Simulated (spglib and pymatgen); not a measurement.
```cif
data_C4B4Br8Ca12N4
_chemical_formula_sum 'Ca12 B4 C4 Br8 N4'
_space_group_name_H-M_alt 'Pnma'
_space_group_IT_number 62
_space_group_name_Hall '-P 2ac 2n'
_cell_length_a 14.54723
_cell_length_b 3.92379
_cell_length_c 11.43886
_cell_angle_alpha 90.000
_cell_angle_beta 90.000
_cell_angle_gamma 90.000
loop_
_space_group_symop_operation_xyz
  'x, y, z'
  '-x, -y, -z'
  '-x+1/2, -y, z+1/2'
  'x+1/2, y, -z+1/2'
  'x+1/2, -y+1/2, -z+1/2'
  '-x+1/2, y+1/2, z+1/2'
  '-x, y+1/2, -z'
  'x, -y+1/2, z'
loop_
_atom_site_label
_atom_site_type_symbol
_atom_site_symmetry_multiplicity
_atom_site_Wyckoff_symbol
_atom_site_fract_x
_atom_site_fract_y
_atom_site_fract_z
_atom_site_occupancy
Ca1 Ca 4 c 0.39140 0.25000 0.35750 1
Ca2 Ca 4 c 0.14320 0.25000 0.56930 1
Ca3 Ca 4 c 0.19270 0.25000 0.19970 1
B1 B 4 c 0.24370 0.25000 0.89860 1
C1 C 4 c 0.20680 0.25000 0.78030 1
Br1 Br 4 c 0.05560 0.75000 0.10630 1
Br2 Br 4 c 0.01140 0.25000 0.36090 1
N1 N 4 c 0.27010 0.25000 0.01330 1
```

Which lines does a powder of this crystal give with Co Kα radiation (λ = 1.79026 Å)?

Simulated powder pattern, Co Kα, λ = 1.79026 Å (kinematic, ideal powder, no thermal factors, no anomalous dispersion; the 30 strongest lines at most, above 1 %, up to 2θ = 90°):

```
2θ (°)  d (Å)  I/Imax (%)       hkl
------  -----  ----------  --------
14.14   7.274          44     (200)
19.36   5.323         9.4     (102)
27.91   3.712         9.7     (011)
28.83   3.596         8.7     (111)
32.93   3.158          42     (112)
34.75   2.997          29     (303)
35.36   2.947          69     (311)
36.48   2.860          25     (004)
37.02   2.820         8.2     (501)
38.22   2.735         8.9     (013)
38.85   2.691         100     (312)
39.22   2.667          28     (410)
39.31   2.661          37     (204)
39.77   2.632          18     (403)
42.62   2.463         8.4     (304)
44.15   2.382          15     (313)
44.35   2.372          18     (601)
47.96   2.203         9.0     (214)
48.88   2.163          12     (512)
51.92   2.045          11     (701)
53.86   1.976          11     (015)
54.29   1.962          28     (020)
54.40   1.958          12     (115)
54.95   1.940         9.6     (612)
63.42   1.703          11     (116)
66.09   1.642         8.2     (323)
67.19   1.618         8.6     (024)
69.06   1.579          13     (224)
72.61   1.512         8.0     (621)
82.74   1.354         9.4  (10 1 1)
```

Structure: Materials Project mp-1214049, relaxed with DFT. By spglib and pymatgen, symprec 0.01 Å.
